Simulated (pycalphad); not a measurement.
An equivalent pycalphad script:

```python
from pycalphad import Database, equilibrium, calculate, variables as v
import numpy as np
db = Database('COST507.tdb')
comps = ['MN', 'AL', 'VA']
phases = ['AL11MN4', 'AL12MN', 'AL4MN', 'AL6MN', 'AL8MN5_D810', 'BCC_A2', 'CBCC_A12', 'CUB_A13', 'FCC_A1', 'HCP_A3', 'LIQUID']
eq = equilibrium(db, comps, phases, {v.X('AL'): 0.0057, v.T: np.arange(1650, 499, -25), v.P: 101325, v.N: 1}, output=['HM', 'SM'])
```

All values are pycalphad results on the COST 507 light-alloy database (1999) (1 atm), not direct measurements. These are 1990s assessments: newer ones move some temperatures and phases. Amounts are mole fractions of atoms. Diffusion is slow at the low end, where real alloys seldom reach equilibrium.

Results at three of the temperatures:

```
T = 1450.00 K, P = 101325 Pa, N = 1 mol of atoms
G = -84216 J/mol, H = 46387 J/mol, S = 90.07 J/(mol K)  (SER reference)
chemical potentials (J/mol): Mn -83686, Al -176660
phase             fraction      x(Mn)      x(Al)
BCC_A2              1.0000     0.9943     0.0057
```

```
T = 1275.00 K, P = 101325 Pa, N = 1 mol of atoms
G = -69238 J/mol, H = 34875 J/mol, S = 81.66 J/(mol K)  (SER reference)
chemical potentials (J/mol): Mn -68718, Al -159933
phase             fraction      x(Mn)      x(Al)
CUB_A13             1.0000     0.9943     0.0057
```

```
T = 525.00 K, P = 101325 Pa, N = 1 mol of atoms
G = -19408 J/mol, H = 5971 J/mol, S = 48.34 J/(mol K)  (SER reference)
chemical potentials (J/mol): Mn -18891, Al -109572
phase             fraction      x(Mn)      x(Al)
CBCC_A12            1.0000     0.9943     0.0057
```

Changes of the phase set, refined by bisection:

| T (K) | phases above | phases below |
|---|---|---|
| 1523.7 | LIQUID | BCC_A2 + LIQUID |
| 1522.1 | BCC_A2 + LIQUID | BCC_A2 |
| 1410.5 | BCC_A2 | FCC_A1 |
| 1352.3 | FCC_A1 | CUB_A13 + FCC_A1 |
| 1350.9 | CUB_A13 + FCC_A1 | CUB_A13 |
| 969.6 | CUB_A13 | CBCC_A12 + CUB_A13 |
| 959.4 | CBCC_A12 + CUB_A13 | CBCC_A12 |

FCC_A1 is fcc; BCC_A2 is bcc; CBCC_A12 is α-Mn; CUB_A13 is β-Mn. The hcp model here describes the intermediate ε phase of Al-Mn.
